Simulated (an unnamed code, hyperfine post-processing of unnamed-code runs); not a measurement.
# Hyperfine shifts in LiVP2H2O8 from spin-polarised DFT, part 2 of 2

Wanted: contact shifts and dipolar anisotropies of 7Li, 31P and 1H in paramagnetic LiVP2H2O8 at 298 K.

DFT, PBEsol+U, plane-wave PAW, default files, collinear spin, scalar-relativistic.

So far. Step 2 (Saturated spin state): Spin density in the bc plane at fractional x = 0.017, with atoms of V and O and Li and H within 0.2 Å of it.

### Step 3. Reversing single moments

Above the ordering point the moments are not free: their couplings set the Weiss constant, which scales every shift. Reversing one ion measures these couplings, and shows at once how much of each shift that ion sends.

input.yaml

```yaml
crystal:
  lattice:
    - [6.9360960005, 0.0, 0.0]
    - [0.0, 7.9663870003, 0.0]
    - [0.0, 0.0, 5.3846110005]
  atoms:
    - { symbol: V, position: [0.0, 0.0, 0.2434900415], spin: -1.6 }
    - { symbol: V, position: [0.5, 0.5, 0.7565099585], spin: 1.6 }
    - { symbol: P, position: [0.7139551606, 0.6566901426, 0.2637114165] }
    - { symbol: P, position: [0.2860448394, 0.3433098574, 0.2637114165] }
    - { symbol: P, position: [0.7860448394, 0.1566901426, 0.7362885835] }
    - { symbol: P, position: [0.2139551606, 0.8433098574, 0.7362885835] }
    - { symbol: O, position: [0.2023540294, 0.9439991674, 0.9801891812] }
    - { symbol: O, position: [0.7976459706, 0.0560008326, 0.9801891812] }
    - { symbol: O, position: [0.7023540294, 0.5560008326, 0.0198108188] }
    - { symbol: O, position: [0.2976459706, 0.4439991674, 0.0198108188] }
    - { symbol: O, position: [0.9107063536, 0.7477549239, 0.2753591655] }
    - { symbol: O, position: [0.5428972875, 0.7897968655, 0.2705069282] }
    - { symbol: O, position: [0.4571027125, 0.2102031345, 0.2705069282] }
    - { symbol: O, position: [0.0892936464, 0.2522450761, 0.2753591655] }
    - { symbol: O, position: [0.6938063642, 0.5466391194, 0.4954866262] }
    - { symbol: O, position: [0.3061936358, 0.4533608806, 0.4954866262] }
    - { symbol: O, position: [0.1938063642, 0.9533608806, 0.5045133738] }
    - { symbol: O, position: [0.8061936358, 0.0466391194, 0.5045133738] }
    - { symbol: O, position: [0.0428972875, 0.7102031345, 0.7294930718] }
    - { symbol: O, position: [0.5892936464, 0.2477549239, 0.7246408345] }
    - { symbol: O, position: [0.4107063536, 0.7522450761, 0.7246408345] }
    - { symbol: O, position: [0.9571027125, 0.2897968655, 0.7294930718] }
    - { symbol: Li, position: [0.0, 0.5, 0.9128848033] }
    - { symbol: Li, position: [0.5, 0.0, 0.0871151967] }
    - { symbol: H, position: [0.483181772, 0.7874341365, 0.4449656514] }
    - { symbol: H, position: [0.516818228, 0.2125658635, 0.4449656514] }
    - { symbol: H, position: [0.983181772, 0.7125658635, 0.5550343486] }
    - { symbol: H, position: [0.016818228, 0.2874341365, 0.5550343486] }
magnetization:
  spin_polarized: true
kpoints:
  mp_grid: { grid: [4, 3, 5] }
scf:
  lower_state_search: "off"
  occupations: { method: fermi_dirac, width: 0.02 }
hamiltonian:
  xc: pbesol
  hubbard: [{ species: V, l: d, u_eff: 3.25 }]
output:
  efg:
    contact_densities: true
    quadrupole_moments_barn: { V: -0.052, O: -0.02558, Li: -0.0401, H: 0.00285783 }
  forces: false
```

The run is started by

```sh
$ dft run input.yaml --threads 8 --pin off --max-ram 16384MiB --backend cpu --events-out ev --progress --plain --runs-dir out
```

What it wrote:

```text
[a pick of lines, long numbers rounded; other set-up, energy and force rows are left out]
[...]
atom   1  V  V_zz =    -6.924050   η = 0.8074   by run symmetry: allowed   C_q = +8.7060 MHz
[...]
atom   2  V  V_zz =    -6.923975   η = 0.8074   by run symmetry: allowed   C_q = +8.7059 MHz
[...]
atom   3  P  V_zz =    +2.830417   η = 0.1928   by run symmetry: allowed
[...]
atom   4  P  V_zz =    +2.830417   η = 0.1928   by run symmetry: allowed
[...]
atom   5  P  V_zz =    +2.830416   η = 0.1928   by run symmetry: allowed
[...]
atom   6  P  V_zz =    +2.830416   η = 0.1928   by run symmetry: allowed
[...]
atom   7  O  V_zz =    +9.313754   η = 0.3038   by run symmetry: allowed   C_q = -5.7608 MHz
[...]
atom   8  O  V_zz =    +9.313754   η = 0.3038   by run symmetry: allowed   C_q = -5.7608 MHz
[...]
atom   9  O  V_zz =    +9.313755   η = 0.3038   by run symmetry: allowed   C_q = -5.7608 MHz
[...]
atom  14  O  V_zz =    +8.936490   η = 0.4171   by run symmetry: allowed   C_q = -5.5274 MHz
[...]
atom  19  O  V_zz =   +10.824983   η = 0.9952   by run symmetry: allowed   C_q = -6.6955 MHz
[...]
atom  20  O  V_zz =    +8.936492   η = 0.4171   by run symmetry: allowed   C_q = -5.5274 MHz
[...]
atom  21  O  V_zz =    +8.936492   η = 0.4171   by run symmetry: allowed   C_q = -5.5274 MHz
[...]
atom  22  O  V_zz =   +10.824983   η = 0.9952   by run symmetry: allowed   C_q = -6.6955 MHz
[...]
atom  23  Li V_zz =    +0.160681   η = 0.4346   by run symmetry: allowed   C_q = -0.1558 MHz
[...]
atom  24  Li V_zz =    +0.160681   η = 0.4346   by run symmetry: allowed   C_q = -0.1558 MHz
[...]
atom  25  H  V_zz =    +2.294381   η = 0.1724   by run symmetry: allowed   C_q = +0.1585 MHz
[...]
atom  26  H  V_zz =    +2.294381   η = 0.1724   by run symmetry: allowed   C_q = +0.1585 MHz
[...]
atom  27  H  V_zz =    +2.294380   η = 0.1724   by run symmetry: allowed   C_q = +0.1585 MHz
[...]
atom  28  H  V_zz =    +2.294380   η = 0.1724   by run symmetry: allowed   C_q = +0.1585 MHz
[...]
Occupation matrices written to <dir>
```

Elapsed: 17 s, on 8 threads of Intel Xeon 6975P-C (Granite Rapids), shared host; peak memory 2.3 GiB; 2.2 min of CPU time.

The parallel state has -18186.2587 eV at zero smearing. Each flip reverses one ion with all its periodic images. It gives an energy and, by half the change of the contact field, the share of that set of ions in each shift at 298 K (ppm; atoms of one site can get unlike shares):

| atom reversed | energy (eV) | change (meV) | Li | P | H | O(1) | O(2) | O(3) | O(4) |
| --- | --- | --- | --- | --- | --- | --- | --- | --- | --- |
| V1 | -18186.2581 | 0.6 | 24 / 56 | 1430 / 3240 | 2.7 / 18 | -2470 / 191 | -1570 / -168 | 86 / 572 | -2270 / -38 |

In mean-field theory Θ = ΔE (S + 1) / (6 S k_B): Θ = 2 K. Couplings between an ion and its own images are missing, and in this cell images lie no farther than 1.2 times the shortest distance between magnetic ions, so couplings that may matter are lost and this Θ is not relied on. Θ = 0 is used for the shifts.

### Step 4. Other levels of theory

Spin transfer to the ligands hangs on how far the functional delocalises the open shell, so other levels show how much the fields depend on it.

Contact fields (T) with all moments parallel; times on 8 threads of Intel Xeon 6975P-C (Granite Rapids), shared host.

```csv
level,moment (μB),time,Li,P,H,O(1),O(2),O(3)
PBEsol +U V 3.25 eV,4.00,16 s,0.0266,1.55,0.00686,-0.758,-0.579,0.219
PBEsol (gap closed),4.00,13 s,0.0345,2.35,0.00931,-0.559,-0.397,0.313
PBEsol +U V 2 eV,4.00,15 s,0.0292,1.79,0.00727,-0.677,-0.498,0.239
```

### Step 5. Scaling to the paramagnet

The shift is δ = B · g μB (S + 1) / (3 k_B (T − Θ)) with g = 2; at 298 K and Θ = 0 K one tesla gives 3005 ppm. The anisotropy is a sum over point dipoles on the V ions, scaled alike; on atoms bound to V, spin in their own p shell adds an anisotropy that this leaves out.

```
site  nucleus  δ_iso (ppm)  reduced anisotropy (ppm)  asymmetry
  Li      7Li           80                       262       0.45
   P      31P         4670                      -353       0.35
   H       1H           21                       372       0.35
O(1)      17O        -2280                      1260       0.06
O(2)      17O        -1740                      1150       0.02
O(3)      17O          659                       102       0.83
O(4)      17O        -2310                      1390       0.05
```

The reduced anisotropy is δ_zz − δ_iso, with zz the principal value farthest from δ_iso. The Weiss constant adds its own doubt: exchange couplings from semilocal functionals with a U can miss even their sign, and a Θ lower by 100 K would lower every shift by 25 %.

1H MAS at 4.7 T (200.1 MHz), 60 kHz, 298 K; contact and dipolar shift alone, no orbital or quadrupolar part; lines under 1.5 % of the strongest are left out. NMR lines, with heights relative to the strongest:

```
position (ppm)     label  intensity
        -279.2      H -1         13
          20.6  H centre        100
         320.4      H +1         10
         620.3      H +2        2.7
```

17O MAS at 4.7 T (27.1 MHz), 60 kHz, 298 K; contact and dipolar shift alone, no orbital or quadrupolar part; lines under 1.5 % of the strongest are left out. NMR lines, with heights relative to the strongest:

```
position (ppm)        label  intensity
       -4519.6      O(4) -1        2.8
       -4488.8      O(1) -1        2.3
       -3950.4      O(2) -1        1.9
       -2308.7  O(4) centre         94
       -2278.0  O(1) centre         95
       -1739.5  O(2) centre         96
         -97.9      O(4) +1        2.3
         -67.1      O(1) +1        1.9
         471.3      O(2) +1        1.6
         658.6  O(3) centre        100
```

### Step 6. Outcome

* spin of V: 1.00
* Weiss constant, mean field (rough, not used): 2 K
* 7Li contact shift at 298 K, Θ = 0 K: 80 ppm
* 31P contact shift at 298 K, Θ = 0 K: 4670 ppm
* 1H contact shift at 298 K, Θ = 0 K: 21 ppm
* 17O contact shift at 298 K, Θ = 0 K: -2280, -1740, 659, -2310 ppm

At 298 K the V moments shift 7Li on Li by 80 ppm, 31P on P by 4670 ppm, 1H on H by 21 ppm, 17O on O(1) by -2280 ppm, 17O on O(2) by -1740 ppm and 17O on O(3) by 659 ppm, scaled with a pure Curie law. No measured Weiss constant is at hand, and the one from single flips is too rough to scale with, so the shifts are given for a pure Curie law; each 30 K of Θ would move them by about 10 %. Over the levels shown that keep the moment and carry no mark, the field at Li runs from 0.0266 T (PBEsol +U V 3.25 eV) to 0.0292 T (PBEsol +U V 2 eV). 1 further run of this session (trial settings, or flips that did not finish) is not shown. All this holds only well above the ordering temperature and the strongest exchange, neither of which is computed. The orbital (chemical) shift and the pseudocontact shift from g anisotropy are not included. The moment is taken as spin only; V in this state can carry an orbital part, which tends to lower the real effective moment. For anions bound to the magnetic ion the point-dipole anisotropy lacks the spin in their own p orbitals, and their lines are broad and relax fast. The dipole sum is for a spherical crystallite; bulk susceptibility, which broadens real lines, and quadrupolar couplings are left out.

[Logs are printed without paths, hosts, clocks, repeated set-up lines and the standing remarks that a program may print on its own settings, such as how far it seeks lower states.]

[Hosts, paths, dates, database ids (printed as entryN), source tags and the programs' standing remarks are cut or masked in the printed files.]
